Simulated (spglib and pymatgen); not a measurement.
Ba(GaPt)2 in P2₁/c

Space group P2₁/c (No. 14); a = 8.448 Å, b = 6.671 Å, c = 8.219 Å, α = 90.00°, β = 95.65°, γ = 90.00°

| atom | site | symmetry | x | y | z |
|---|---|---|---|---|---|
| Ba | 4e | 1 | 0.2342 | 0.3891 | 0.0009 |
| Ga | 4e | 1 | 0.5594 | 0.3462 | 0.3095 |
| Ga | 4e | 1 | 0.0744 | 0.5760 | 0.3747 |
| Pt | 4e | 1 | 0.6259 | 0.0989 | 0.1071 |
| Pt | 4e | 1 | 0.1433 | 0.8283 | 0.1752 |

**Question.** Do the factor-group analysis of the Γ-point phonons.

**Answer.** Point group 2/m, 20 atoms in the primitive cell, 60 modes. Γ = 15Ag + 15Bg + 15Au + 15Bu. Acoustic: Au + 2Bu. IR active: 14Au + 13Bu. Raman active: 15Ag + 15Bg. Silent: none. (Labels as in phonopy's character tables, standard setting.)

**Question.** Can this crystal be polar, piezoelectric or chiral, and how many independent tensor components has it?

**Answer.** 
```
Property                                                                                                    Result
------------------------  ----------------------------------------------------------------------------------------
Point group                                                                                                    2/m
Centre of inversion                                                                                            yes
Chiral (Sohncke) group                                                                                          no
Spontaneous polarisation                                                                                 forbidden
Dielectric tensor                                                       4 independent; non-zero ε11, ε22, ε33, ε13
Piezoelectric tensor                                                                                      all zero
Elastic tensor            13 independent; non-zero C11, C12, C13, C15, C22, C23, C25, C33, C35, C44, C46, C55, C66
```

(Cartesian frame: b along y, a along x; Voigt indices.)

Structure: Materials Project mp-504985, relaxed with DFT. (spglib and pymatgen; tolerance 0.01 Å.)
